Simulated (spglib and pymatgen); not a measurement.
An unreduced description of a crystal follows.

```yaml
crystal:
  lattice:
    - [-5.45682, 0.00000, -5.45682]
    - [-5.45682, 5.45682, 0.00000]
    - [0.00000, 10.91363, 0.00000]
  atoms:
    - { symbol: Cl, position: [0.80852, 0.99561, 0.76096] }
    - { symbol: Cl, position: [0.29352, 0.02561, 0.24596] }
    - { symbol: Cl, position: [0.80852, 0.51061, 0.24596] }
    - { symbol: Cl, position: [0.80852, 0.02561, 0.24596] }
    - { symbol: Cl, position: [0.80852, 0.51061, 0.76096] }
    - { symbol: Cl, position: [0.32352, 0.99561, 0.76096] }
    - { symbol: Cs, position: [0.30852, 0.51061, 0.75346] }
    - { symbol: Cs, position: [0.30852, 0.51061, 0.25346] }
    - { symbol: Na, position: [0.80852, 0.51061, 0.50346] }
    - { symbol: Y, position: [0.80852, 0.51061, 0.00346] }
```

Reduce this cell to its standard setting and name the space group.

Cubic, point group m-3m, Pearson symbol cF40; the primitive cell holds 10 atoms. Sites, in one of the equivalent choices of origin:

Space group Fm-3m (No. 225); a = 10.9136 Å, b = 10.9136 Å, c = 10.9136 Å, α = 90.00°, β = 90.00°, γ = 90.00°

```
atom  site  symmetry       x       y       z
----  ----  --------  ------  ------  ------
Cs      8c      -43m  0.2500  0.2500  0.2500
Na      4b      m-3m  0.5000  0.5000  0.5000
Y       4a      m-3m  0.0000  0.0000  0.0000
Cl     24e      4m.m  0.0000  0.0000  0.2425
```

Structure: Materials Project mp-23120, relaxed with DFT. Worked out with spglib and pymatgen to 0.01 Å.
